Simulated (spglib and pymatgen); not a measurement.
Ti2Cu3 structure problem

Ti2Cu3: tetragonal, a = 3.1196 Å, b = 3.1196 Å, c = 13.9275 Å, α = 90.00°, β = 90.00°, γ = 90.00°.

**Question.** Compute d for (-2 3 2) and (2 1 -1) and their interplanar angle.

**Answer.** d(-2 3 2) = 0.859 Å, d(2 1 -1) = 1.388 Å, angle between normals 97.7°; both lie in the zone [-5 2 -8].

**Question.** Compute d for (-2 2 3) and (2 -1 0) and their interplanar angle.

**Answer.** d(-2 2 3) = 1.073 Å, d(2 -1 0) = 1.395 Å, angle between normals 157.4°; both lie in the zone [3 6 -2].

**Question.** Compute d for (2 1 -1) and (011) and their interplanar angle.

**Answer.** d(2 1 -1) = 1.388 Å, d(011) = 3.044 Å, angle between normals 65.6°; both lie in the zone [1 -1 1].

Coordinates from mp-622570 of the Materials Project (computed, not measured). Analysis: spglib and pymatgen, 0.01 Å.
